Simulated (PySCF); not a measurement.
Gas-phase reaction: Al(CH3)3 + 3 AlCH3 = 4 AlH3 + 2 C3H3 (propargyl)

Computed with PySCF and rigid-rotor harmonic-oscillator thermochemistry at 1 bar. † marks an energy on the PBE0/def2-TZVP geometry and frequencies; other levels use their own. MP2 and CCSD(T) freeze the core. Open shells (unrestricted): C3H3 (propargyl) (multiplicity 2); the rest are closed-shell singlets. B3LYP is the form with VWN-RPA correlation. Methyl groups turn as free rotors in Al(CH3)3. AlCH3, AlH3: computed as isolated molecules; such fragments, hydroxides, amides, oligomers or adducts are transient or little studied in the gas. MP2 isn't extrapolated to the basis-set limit; its ΔH°(298 K) is 761.8 kJ in def2-SVP and 810.8 kJ in def2-TZVPP. CCSD(T) isn't extrapolated to the basis-set limit. The harmonic model lacks anharmonicity and excited electronic states, which grow with temperature; levels with a mode under 35 cm⁻¹ are left out. Warning, large T1 diagnostic: C3H3 (propargyl) (CCSD(T)/def2-SVP†). Warning, spin contamination: C3H3 (propargyl) (CCSD(T)/def2-SVP†, HF/def2-TZVP†, MP2/def2-SVP†, MP2/def2-TZVPP†).

```
level              ΔE electronic, kJ  ΔH°(298 K), kJ  ΔS°(298 K), J/K  ΔG°(2000 K), kJ
-----------------  -----------------  --------------  ---------------  ---------------
B3LYP/def2-TZVP†                 785             666              269               71
BLYP/def2-TZVP†                  752             632              269               38
CCSD(T)/def2-SVP†                818             699              269              104
HF/def2-TZVP†                    614             495              269              -99
MP2/def2-SVP†                    881             762              269              167
MP2/def2-TZVPP†                  930             811              269              216
PBE/def2-SVP                     844             729              268              139
PBE/def2-TZVP†                   856             737              269              142
PBE0/def2-SVP†                   872             753              269              158
r2SCAN/def2-TZVP†                800             681              269               86
LDA/def2-TZVP†                   979             860              269              265
```
ΔH° is lowest at HF/def2-TZVP† and highest at LDA/def2-TZVP†. No reference value is set beside these.
